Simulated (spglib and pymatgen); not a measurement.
CeYRh4: cubic, a = 7.5930 Å, b = 7.5930 Å, c = 7.5930 Å, α = 90.00°, β = 90.00°, γ = 90.00°.

### Question
Give the spacings of the planes (0 2 -1) and (-2 1 2) and the angle between them.

### Answer
d(0 2 -1) = 3.396 Å, d(-2 1 2) = 2.531 Å, angle between normals 90.0°; both lie in the zone [524].

### Question
Compute d for (-1 2 1) and (-1 1 1) and their interplanar angle.

### Answer
d(-1 2 1) = 3.100 Å, d(-1 1 1) = 4.384 Å, angle between normals 19.5°; both lie in the zone [101].

### Question
Give the spacings of the planes (031) and (032) and the angle between them.

### Answer
d(031) = 2.401 Å, d(032) = 2.106 Å, angle between normals 15.3°; both lie in the zone [100].

Structure: Materials Project mp-1226466, relaxed with DFT. Worked out with spglib and pymatgen to 0.01 Å.
